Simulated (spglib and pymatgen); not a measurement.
```cif
data_Ba3F18Ni3
_chemical_formula_sum 'Ba3 Ni3 F18'
_space_group_name_H-M_alt 'R-3m :H'
_space_group_IT_number 166
_space_group_name_Hall '-R 3 2"'
_cell_length_a 7.31512
_cell_length_b 7.31512
_cell_length_c 6.97540
_cell_angle_alpha 90.000
_cell_angle_beta 90.000
_cell_angle_gamma 120.000
loop_
_atom_site_label
_atom_site_type_symbol
_atom_site_symmetry_multiplicity
_atom_site_Wyckoff_symbol
_atom_site_fract_x
_atom_site_fract_y
_atom_site_fract_z
_atom_site_occupancy
Ba1 Ba 3 b 0.00000 0.00000 0.50000 1
Ni1 Ni 3 a 0.00000 0.00000 0.00000 1
F1 F 18 h 0.11294 0.22588 0.15223 1
```

Question: List the strongest reflections for Cu Kα radiation (λ = 1.54184 Å).

Answer: Simulated powder pattern, Cu Kα, λ = 1.54184 Å (kinematic, ideal powder, no thermal factors, no anomalous dispersion; the 30 strongest lines at most, above 1 %, up to 2θ = 90°):

| 2θ (°) | d (Å) | I/Imax (%) | hkl |
|---|---|---|---|
| 18.92 | 4.690 | 5.9 | (1 0 -1 1) |
| 24.34 | 3.658 | 100 | (1 1 -2 0) |
| 29.23 | 3.055 | 58 | (0 1 -1 2) |
| 38.39 | 2.345 | 16 | (2 0 -2 2) |
| 38.73 | 2.325 | 8.3 | (0003) |
| 39.80 | 2.265 | 26 | (2 1 -3 1) |
| 42.82 | 2.112 | 11 | (3 0 -3 0) |
| 45.98 | 1.974 | 62 | (1 2 -3 2) |
| 46.27 | 1.962 | 3.9 | (1 1 -2 3) |
| 49.86 | 1.829 | 15 | (2 2 -4 0) |
| 54.58 | 1.681 | 7.0 | (1 0 -1 4) |
| 58.85 | 1.569 | 10 | (3 1 -4 2) |
| 59.89 | 1.544 | 3.1 | (4 0 -4 1) |
| 60.62 | 1.528 | 6.4 | (0 2 -2 4) |
| 64.63 | 1.442 | 9.8 | (0 4 -4 2) |
| 64.87 | 1.437 | 1.8 | (2 2 -4 3) |
| 66.31 | 1.410 | 19 | (2 1 -3 4) |
| 67.79 | 1.382 | 11 | (4 1 -5 0) |
| 70.15 | 1.342 | 8.8 | (2 3 -5 2) |
| 76.40 | 1.247 | 1.7 | (0 5 -5 1) |
| 77.05 | 1.238 | 6.3 | (1 3 -4 4) |
| 78.44 | 1.219 | 7.6 | (3 3 -6 0) |
| 79.52 | 1.205 | 2.4 | (1 2 -3 5) |
| 80.69 | 1.191 | 5.4 | (5 0 -5 2) |
| 80.90 | 1.188 | 1.9 | (1 4 -5 3)+(4 1 -5 3) |
| 82.23 | 1.172 | 4.9 | (4 0 -4 4) |
| 83.08 | 1.163 | 2.0 | (0006) |
| 85.81 | 1.132 | 5.4 | (4 2 -6 2) |
| 87.34 | 1.116 | 3.8 | (3 2 -5 4) |
| 88.18 | 1.108 | 5.4 | (1 1 -2 6) |

Structure: Materials Project mp-613910, relaxed with DFT. Worked out with spglib and pymatgen to 0.01 Å.
